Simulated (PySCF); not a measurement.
Gas-phase reaction: 2 AlH3 + 4 O2 → 2 AlO + 3 H2O2

Method: PySCF energies (xtb for GFN2) plus ideal-gas RRHO corrections (1 bar). † marks an energy on the PBE0/def2-TZVP geometry and frequencies; other levels use their own. 6-31G* has spherical d functions here. Open shells (unrestricted): O2 (multiplicity 3), AlO (multiplicity 2); the rest are closed-shell singlets. GFN2 has no spin-polarisation term. B3LYP is the form with VWN-RPA correlation. AlH3: computed as isolated molecules; such fragments, hydroxides, amides, oligomers or adducts are transient or little studied in the gas. Warning, point group unlike the PBE0 one: H2O2 (GFN2-xTB).

```json
[
 {"level": "B3LYP/6-31G*", "ΔH°(298 K), kJ": "(withheld)"},
 {"level": "B3LYP/def2-TZVP†", "ΔH°(298 K), kJ": "(withheld)"},
 {"level": "BLYP/def2-TZVP†", "ΔH°(298 K), kJ": "-413"},
 {"level": "GFN2-xTB", "ΔH°(298 K), kJ": "-1395"},
 {"level": "M06-2X/def2-TZVP†", "ΔH°(298 K), kJ": "(withheld)"},
 {"level": "PBE/def2-TZVP†", "ΔH°(298 K), kJ": "-417"},
 {"level": "PBE0/def2-SVP†", "ΔH°(298 K), kJ": "(withheld)"},
 {"level": "r2SCAN/def2-TZVP†", "ΔH°(298 K), kJ": "-359"}
]
```

Problem. Complete the blanks.

Solution. 
- B3LYP/6-31G*, ΔH°(298 K), kJ: -273
- B3LYP/def2-TZVP†, ΔH°(298 K), kJ: -389
- M06-2X/def2-TZVP†, ΔH°(298 K), kJ: -460
- PBE0/def2-SVP†, ΔH°(298 K), kJ: -272
